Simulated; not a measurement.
## CsGeI₃ structure problem

Space group Pm-3m (No. 221); a = 5.972 Å, b = 5.972 Å, c = 5.972 Å, α = 90.00°, β = 90.00°, γ = 90.00°

```csv
atom,site,symmetry,x,y,z
Cs,1a,m-3m,0.0000,0.0000,0.0000
Ge,1b,m-3m,0.5000,0.5000,0.5000
I,3c,4/mm.m,0.0000,0.5000,0.5000
```

Task: List the spots of the zero-order Laue zone for the beam along [211].

Result: one of each Friedel pair, out to 0.95 1/Å (kinematic intensities, thin crystal, no double diffraction; above 0.5 % of the strongest):

```json
[
 {"hkl": "0 1 -1", "g (1/Å)": "0.237", "d (Å)": "4.223", "I (%)": "5.3"},
 {"hkl": "1 -1 -1", "g (1/Å)": "0.290", "d (Å)": "3.448", "I (%)": "100"},
 {"hkl": "1 0 -2", "g (1/Å)": "0.374", "d (Å)": "2.671", "I (%)": "1.9"},
 {"hkl": "1 -2 0", "g (1/Å)": "0.374", "d (Å)": "2.671", "I (%)": "1.9"},
 {"hkl": "0 2 -2", "g (1/Å)": "0.474", "d (Å)": "2.111", "I (%)": "89"},
 {"hkl": "1 1 -3", "g (1/Å)": "0.555", "d (Å)": "1.801", "I (%)": "35"},
 {"hkl": "1 -3 1", "g (1/Å)": "0.555", "d (Å)": "1.801", "I (%)": "35"},
 {"hkl": "2 -2 -2", "g (1/Å)": "0.580", "d (Å)": "1.724", "I (%)": "59"},
 {"hkl": "2 -1 -3", "g (1/Å)": "0.627", "d (Å)": "1.596", "I (%)": "1.0"},
 {"hkl": "2 -3 -1", "g (1/Å)": "0.627", "d (Å)": "1.596", "I (%)": "1.0"},
 {"hkl": "0 3 -3", "g (1/Å)": "0.710", "d (Å)": "1.408", "I (%)": "0.7"},
 {"hkl": "2 0 -4", "g (1/Å)": "0.749", "d (Å)": "1.335", "I (%)": "33"},
 {"hkl": "2 -4 0", "g (1/Å)": "0.749", "d (Å)": "1.335", "I (%)": "33"},
 {"hkl": "3 -3 -3", "g (1/Å)": "0.870", "d (Å)": "1.149", "I (%)": "13"},
 {"hkl": "0 4 -4", "g (1/Å)": "0.947", "d (Å)": "1.056", "I (%)": "19"}
]
```

Cell and atoms are relaxed ones (HSE06, not spin-polarised, no dispersion term). This is a model phase: the elements were set into a structure type, and it need not exist. By spglib and pymatgen, symprec 0.01 Å.
